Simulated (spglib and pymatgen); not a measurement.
RbErO2: trigonal, a = 3.4334 Å, b = 3.4334 Å, c = 19.4872 Å, α = 90.00°, β = 90.00°, γ = 120.00°.

### Question
Compute d for (-1 3 -1) and (032) and their interplanar angle.

### Answer
d(-1 3 -1) = 1.122 Å, d(032) = 0.986 Å, angle between normals 21.1°; both lie in the zone [9 2 -3].

### Question
Give the spacings of the planes (3 2 -2) and (211) and the angle between them.

### Answer
d(3 2 -2) = 0.680 Å, d(211) = 1.122 Å, angle between normals 8.5°; both lie in the zone [4 -7 -1].

### Question
Give the spacings of the planes (1 -1 0) and (212) and the angle between them.

### Answer
d(1 -1 0) = 2.973 Å, d(212) = 1.116 Å, angle between normals 79.2°; both lie in the zone [-2 -2 3].

Coordinates from mp-7477 of the Materials Project (computed, not measured). Analysis: spglib and pymatgen, 0.01 Å.
